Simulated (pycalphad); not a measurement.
CALPHAD calculation (pycalphad, COST 507 light-alloy database (1999)), 1 atm. The data set is of 1999 and partly superseded.

# Al-5.81Zn-3.89Sn (at.%): equilibrium cooling sequence

| T (°C) | phases above | phases below |
|---|---|---|
| 618.8 | LIQUID | FCC_A1 + LIQUID |
| 198.4 | FCC_A1 + LIQUID | BCT_A5 + FCC_A1 + LIQUID |
| 197.5 | BCT_A5 + FCC_A1 + LIQUID | BCT_A5 + FCC_A1 + HCP_ZN |

Changes were sought between steps of 25 K, so a narrower field can be missed.

FCC_A1 is fcc; HCP_ZN is hcp (Zn); BCT_A5 is bct (Sn).
